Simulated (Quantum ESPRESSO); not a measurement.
# Quantum ESPRESSO run on Sn (I4/mmm, 1 atom in the cell): self-consistent single point

Level of theory: LDA (PW92), PseudoDojo standard norm-conserving (LDA) pseudopotentials (plane waves; Quantum ESPRESSO).

This input was run:

```fortran
&control
 calculation = 'scf',
 prefix = 'scf',
 outdir = './out',
 pseudo_dir = './',
 verbosity = 'high',
 tprnfor = .true.,
 tstress = .true.,
/
&system
 ibrav = 7,
 celldm(1) = 7.64621740,
 celldm(3) = 0.8184352544,
 nat = 1,
 ntyp = 1,
 ecutwfc = 75,
 occupations = 'smearing',
 smearing = 'gaussian',
 degauss = 0.0073499,
/
&electrons
 conv_thr = 1.0e-11,
/
ATOMIC_SPECIES
Sn   118.7100  Sn.upf
ATOMIC_POSITIONS angstrom
Sn    0.00000000    0.00000000    0.00000000
K_POINTS automatic
9 9 9  0 0 0
```

Output, abridged:

```
     G-vector sticks info
     --------------------
     sticks:   dense  smooth     PW     G-vecs:    dense   smooth      PW
     Sum         907     907    285                16001    16001    2877

     bravais-lattice index     =            7
     lattice parameter (alat)  =       7.6462  a.u.
     unit-cell volume          =     182.9339 (a.u.)^3
     number of atoms/cell      =            1
     number of atomic types    =            1
     number of electrons       =        14.00
     number of Kohn-Sham states=           11
     kinetic-energy cutoff     =      75.0000  Ry
     charge density cutoff     =     300.0000  Ry
     scf convergence threshold =      1.0E-11
     mixing beta               =       0.7000
     number of iterations used =            8  plain     mixing
     Exchange-correlation= SLA  PW   NOGX NOGC
                           (   1   4   0   0   0   0   0)

     crystal axes: (cart. coord. in units of alat)
               a(1) = (   0.500000  -0.500000   0.409218 )
               a(2) = (   0.500000   0.500000   0.409218 )
               a(3) = (  -0.500000  -0.500000   0.409218 )

     reciprocal axes: (cart. coord. in units 2 pi/alat)
               b(1) = (  1.000000 -1.000000  0.000000 )
               b(2) = (  0.000000  1.000000  1.221844 )
               b(3) = ( -1.000000  0.000000  1.221844 )

     ./Sn.upf
     Pseudo is Norm-conserving + core correction, Zval = 14.0
     Using radial grid of 1608 points,  6 beta functions with:

     atomic species   valence    mass     pseudopotential
     Sn               14.00   118.71000     Sn( 1.00)

     16 Sym. Ops., with inversion, found

     point group D_4h(4/mmm)
     there are 10 classes
   Cartesian axes

     site n.     atom                  positions (alat units)
         1        Sn     tau(   1) = (   0.0000000   0.0000000   0.0000000  )

   Crystallographic axes

     site n.     atom                  positions (cryst. coord.)
         1        Sn     tau(   1) = (  0.0000000  0.0000000  0.0000000  )

     number of k points=    75  Gaussian smearing, width (Ry)=  0.0073
                       cart. coord. in units 2pi/alat
        k(    1) = (   0.0000000   0.0000000   0.0000000), wk =   0.0027435
        k(    2) = (  -0.1111111   0.0000000   0.1357604), wk =   0.0219479
        k(    3) = (  -0.2222222   0.0000000   0.2715208), wk =   0.0219479
   [... 72 lines left out ...]

     Dense  grid:    16001 G-vectors     FFT dimensions: (  36,  36,  36)

     Initial potential from superposition of free atoms

     starting charge      13.9988, renormalised to      14.0000

     Self-consistent Calculation

     iteration #  1     ecut=    75.00 Ry     beta= 0.70
     Davidson diagonalization with overlap

---- Real-time Memory Report at c_bands before calling an iterative solver
            73 MiB given to the printing process from OS
            38 MiB allocation reported by mallinfo(arena+hblkhd)
------------------
     ethr =  1.00E-02,  avg # of iterations =  3.5

     Threshold (ethr) on eigenvalues was too large:
     Diagonalizing with lowered threshold

     Davidson diagonalization with overlap

---- Real-time Memory Report at c_bands before calling an iterative solver
            75 MiB given to the printing process from OS
            39 MiB allocation reported by mallinfo(arena+hblkhd)
------------------
     ethr =  1.99E-05,  avg # of iterations =  5.0

     total energy              =    -157.15456814 Ry
     estimated scf accuracy    <       0.00289029 Ry

     iteration #  2     ecut=    75.00 Ry     beta= 0.70
     Davidson diagonalization with overlap

---- Real-time Memory Report at c_bands before calling an iterative solver
            75 MiB given to the printing process from OS
            43 MiB allocation reported by mallinfo(arena+hblkhd)
------------------
     ethr =  2.06E-05,  avg # of iterations =  2.0

     total energy              =    -157.15512897 Ry
     estimated scf accuracy    <       0.00014906 Ry

     iteration #  3     ecut=    75.00 Ry     beta= 0.70
     Davidson diagonalization with overlap

---- Real-time Memory Report at c_bands before calling an iterative solver
            75 MiB given to the printing process from OS
            44 MiB allocation reported by mallinfo(arena+hblkhd)
------------------
     ethr =  1.06E-06,  avg # of iterations =  2.3

     total energy              =    -157.15514730 Ry
     estimated scf accuracy    <       0.00000573 Ry

   [... 2 blocks of this kind left out ...]

     iteration #  6     ecut=    75.00 Ry     beta= 0.70
     Davidson diagonalization with overlap

---- Real-time Memory Report at c_bands before calling an iterative solver
            76 MiB given to the printing process from OS
            45 MiB allocation reported by mallinfo(arena+hblkhd)
------------------
     ethr =  7.76E-12,  avg # of iterations =  3.0

     total energy              =    -157.15514758 Ry
     estimated scf accuracy    <          1.7E-10 Ry

     iteration #  7     ecut=    75.00 Ry     beta= 0.70
     Davidson diagonalization with overlap

---- Real-time Memory Report at c_bands before calling an iterative solver
            77 MiB given to the printing process from OS
            46 MiB allocation reported by mallinfo(arena+hblkhd)
------------------
     ethr =  1.18E-12,  avg # of iterations =  2.0

     End of self-consistent calculation

          k = 0.0000 0.0000 0.0000 (  2025 PWs)   bands (ev):

   -10.6253 -10.5364 -10.5364 -10.5299 -10.4247  -0.3122  17.5700  17.5700
    20.0727  21.2157  22.3435

     occupation numbers
     1.0000   1.0000   1.0000   1.0000   1.0000   1.0000   0.0000   0.0000
     0.0000   0.0000   0.0000

          k =-0.1111 0.0000 0.1358 (  2017 PWs)   bands (ev):

   -10.6138 -10.5375 -10.5313 -10.5137 -10.4313  -0.0179  16.7607  16.8155
    18.3386  21.6478  21.8277

     occupation numbers
     1.0000   1.0000   1.0000   1.0000   1.0000   1.0000   0.0000   0.0000
     0.0000   0.0000   0.0000

   [... 73 blocks of this kind left out ...]

     the Fermi energy is    10.7221 ev

!    total energy              =    -157.15514758 Ry
     estimated scf accuracy    <          6.6E-13 Ry
     smearing contrib. (-TS)   =      -0.00018025 Ry
     internal energy E=F+TS    =    -157.15496732 Ry

     The total energy is F=E-TS. E is the sum of the following terms:
     one-electron contribution =     -47.61617528 Ry
     hartree contribution      =      33.41809426 Ry
     xc contribution           =     -43.39402819 Ry
     ewald contribution        =     -99.56285811 Ry

     convergence has been achieved in   7 iterations

     Forces acting on atoms (cartesian axes, Ry/au):

     atom    1 type  1   force =     0.00000000    0.00000000    0.00000000

     Total force =     0.000000     Total SCF correction =     0.000000

          total   stress  (Ry/bohr**3)                   (kbar)     P=      -25.84
  -0.00022861   0.00000000   0.00000000          -33.63        0.00        0.00
   0.00000000  -0.00022861   0.00000000            0.00      -33.63        0.00
  -0.00000000   0.00000000  -0.00006984           -0.00        0.00      -10.27

   JOB DONE.
```

The run converged in 7 iterations.

The starting cell comes from a database of computed structures (which also holds hypothetical and non-ambient phases and stackings), without a prior relaxation at this level. Its lattice was rescaled by up to half a per cent.
